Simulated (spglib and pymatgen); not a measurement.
Space group P6₃/mmc (No. 194); a = b = 4.994 Å, c = 15.842 Å, α = β = 90.00°, γ = 120.00°

```json
[
 {"atom": "Lu", "site": "4f", "symmetry": "3m.", "x": "0.6667", "y": "0.3333", "z": "0.0438"},
 {"atom": "Lu", "site": "2d", "symmetry": "-6m2", "x": "0.6667", "y": "0.3333", "z": "0.2500"},
 {"atom": "Al", "site": "2a", "symmetry": "-3m.", "x": "0.0000", "y": "0.0000", "z": "0.0000"},
 {"atom": "Ni", "site": "12k", "symmetry": ".m.", "x": "0.1693", "y": "0.3385", "z": "0.1249"},
 {"atom": "Ni", "site": "2c", "symmetry": "-6m2", "x": "0.3333", "y": "0.6667", "z": "0.2500"},
 {"atom": "Ni", "site": "2b", "symmetry": "-6m2", "x": "0.0000", "y": "0.0000", "z": "0.2500"}
]
```

### Question
How many optical modes are there at Γ, of which symmetry, and which show in IR and Raman spectra?

### Answer
Point group 6/mmm, 24 atoms in the primitive cell, 72 modes. Γ = 3A1g + A2g + 6B1g + B2g + 4E1g + 7E2g + A1u + 7A2u + B1u + 4B2u + 8E1u + 5E2u. Acoustic: A2u + E1u. IR active: 6A2u + 7E1u. Raman active: 3A1g + 4E1g + 7E2g. Silent: A2g + 6B1g + B2g + A1u + B1u + 4B2u + 5E2u. (Labels as in phonopy's character tables, standard setting.)

The structure is the DFT-relaxed one (GGA, GGA+U or r2SCAN) of Materials Project entry mp-1191769. Analysis: spglib and pymatgen, 0.01 Å.
